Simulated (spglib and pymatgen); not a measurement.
## TaCrP in Pnma

Space group Pnma (No. 62); a = 6.248 Å, b = 3.514 Å, c = 7.361 Å, α = 90.00°, β = 90.00°, γ = 90.00°

```json
[
 {"atom": "Ta", "site": "4c", "symmetry": ".m.", "x": "0.0298", "y": "0.2500", "z": "0.6718"},
 {"atom": "Cr", "site": "4c", "symmetry": ".m.", "x": "0.1436", "y": "0.2500", "z": "0.0612"},
 {"atom": "P", "site": "4c", "symmetry": ".m.", "x": "0.2695", "y": "0.2500", "z": "0.3684"}
]
```

In the conventional cell, repeated periodically, the P atom at (0.2695, 0.2500, 0.3684) of the first cell is removed; no atom relaxes.

Problem. Which space group has the crystal after this change?

Solution. Monoclinic, point group m (order 2, from 8), Pearson symbol mP11. Geometry alone; nothing is said of energy. Sites in one of the equivalent settings:

Space group Pm (No. 6); a = 6.248 Å, b = 3.514 Å, c = 7.361 Å, α = 90.00°, β = 90.00°, γ = 90.00°

| atom | site | symmetry | x | y | z |
|---|---|---|---|---|---|
| Ta | 1a | m | 0.5298 | 0.0000 | 0.8282 |
| Ta | 1b | m | 0.4702 | 0.5000 | 0.1718 |
| Ta | 1b | m | 0.9702 | 0.5000 | 0.3282 |
| Ta | 1a | m | 0.0298 | 0.0000 | 0.6718 |
| Cr | 1a | m | 0.6436 | 0.0000 | 0.4388 |
| Cr | 1b | m | 0.3564 | 0.5000 | 0.5612 |
| Cr | 1b | m | 0.8564 | 0.5000 | 0.9388 |
| Cr | 1a | m | 0.1436 | 0.0000 | 0.0612 |
| P | 1b | m | 0.7305 | 0.5000 | 0.6316 |
| P | 1b | m | 0.2305 | 0.5000 | 0.8684 |
| P | 1a | m | 0.7695 | 0.0000 | 0.1316 |

Structure: Materials Project mp-1095419, relaxed with DFT. Analysis: spglib and pymatgen, 0.01 Å.
